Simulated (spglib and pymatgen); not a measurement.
Simulated powder pattern, Co Kα, λ = 1.79026 Å (kinematic, ideal powder, no thermal factors, no anomalous dispersion; the 14 strongest lines at most, above 1 %, up to 2θ = 90°):

| 2θ (°) | I/Imax (%) |
|---|---|
| 30.27 | 16 |
| 36.27 | 17 |
| 36.45 | 18 |
| 42.43 | 28 |
| 47.94 | 14 |
| 48.08 | 100 |
| 48.76 | 74 |
| 51.72 | 27 |
| 55.54 | 17 |
| 57.75 | 29 |
| 60.15 | 17 |
| 65.48 | 9.9 |
| 74.87 | 11 |
| 74.98 | 13 |

To which candidate does the pattern belong?
A. Sm(SiPt)2, I4/mmm (No. 139), a = b = 4.2306 Å, c = 9.9274 Å, α = β = γ = 90.00°
B. Sm(Co2B)6, R-3m, hexagonal axes (No. 166), a = b = 9.4130 Å, c = 7.4327 Å, α = β = 90.00°, γ = 120.00°
C. SmCo9Si2, I4₁/amd, origin choice 1 (No. 141), a = b = 9.6975 Å, c = 6.2997 Å, α = β = γ = 90.00°
D. Sm6GaCo2, Immm (No. 71), a = 9.4262 Å, b = 9.7879 Å, c = 10.0275 Å, α = β = γ = 90.00°

C, SmCo9Si2, I4₁/amd, origin choice 1 (No. 141), a = b = 9.6975 Å, c = 6.2997 Å, α = β = γ = 90.00°

Other candidates: Sm(Co2B)6, DFT-relaxed, Materials Project mp-1105798; Sm6GaCo2, DFT-relaxed, Materials Project mp-1005689; Sm(SiPt)2, DFT-relaxed, Materials Project mp-4896.

The structure is the DFT-relaxed one (GGA, GGA+U or r2SCAN) of Materials Project entry mp-17623. Worked out with spglib and pymatgen to 0.01 Å.
